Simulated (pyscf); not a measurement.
Single points on ωB97X-D3(BJ)/def2-SVP structures (PySCF, gas phase).

**Question.** F–C•(F)–CH(F)–F + hydrogen fluoride (HF) → F–CH(F)–C(F)(F)–F + H atom (H•)
Surface: doublet. Broken: F–H. Formed: C–F. Give ΔE‡ and ΔE from ωB97X-D3(BJ)/def2-TZVP, relative to the separated reactants.

**Answer.** ΔE‡ = 214.3 kJ/mol, ΔE = +44.1 kJ/mol. ωB97M-D3(BJ)/def2-TZVP gives 204.4 kJ/mol and +43.2 kJ/mol. Zero-point energy shifts the barrier by -10.8 kJ/mol. It is an atom transfer, with an imaginary mode of 1987i cm⁻¹. F–C•(F)–CH(F)–F lies 30.2 kJ/mol over its isomer F–CH•–C(F)(F)–F, and others may lie lower still (electronic energy, ωB97M-D3(BJ)). One saddle was located; it need not be the lowest between these sides. The angle at the transferred F is 177°.
